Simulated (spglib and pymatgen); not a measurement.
# Na₂PdF₆: a form to analyse

```cif
data_F18Na6Pd3
_chemical_formula_sum 'Na6 Pd3 F18'
_space_group_name_H-M_alt 'P321'
_space_group_IT_number 150
_space_group_name_Hall 'P 3 2"'
_cell_length_a 9.18359
_cell_length_b 9.18359
_cell_length_c 5.09195
_cell_angle_alpha 90.000
_cell_angle_beta 90.000
_cell_angle_gamma 120.000
loop_
_atom_site_label
_atom_site_type_symbol
_atom_site_symmetry_multiplicity
_atom_site_Wyckoff_symbol
_atom_site_fract_x
_atom_site_fract_y
_atom_site_fract_z
_atom_site_occupancy
Na1 Na 3 f 0.70253 0.70253 0.50000 1
Na2 Na 3 e 0.00000 0.63134 0.00000 1
Pd1 Pd 2 d 0.33333 0.66667 0.49374 1
Pd2 Pd 1 a 0.00000 0.00000 0.00000 1
F1 F 6 g 0.46801 0.24840 0.29279 1
F2 F 6 g 0.10734 0.20048 0.20931 1
F3 F 6 g 0.13587 0.54800 0.27948 1
```

**Question.** With the formal charges Na +1, Pd +4, F -1, give the electrostatic site potentials and the Ewald energy per formula unit.

**Answer.** Ewald energy -125.88 eV per Na2PdF6 (-12146 kJ/mol). Potentials: Na (3f) -11.89 V, Na (3e) -12.47 V, Pd (2d) -36.84 V, Pd (1a) -36.80 V, F (6g at 0.468, 0.248, 0.293) 13.27 V, F (6g at 0.107, 0.200, 0.209) 13.46 V, F (6g at 0.136, 0.548, 0.279) 13.31 V (zero of potential: the cell average). This is the point-charge term alone, without repulsion, polarisation or covalency.

Structure: Materials Project mp-1210356, relaxed with DFT. Analysis: spglib and pymatgen, 0.01 Å.
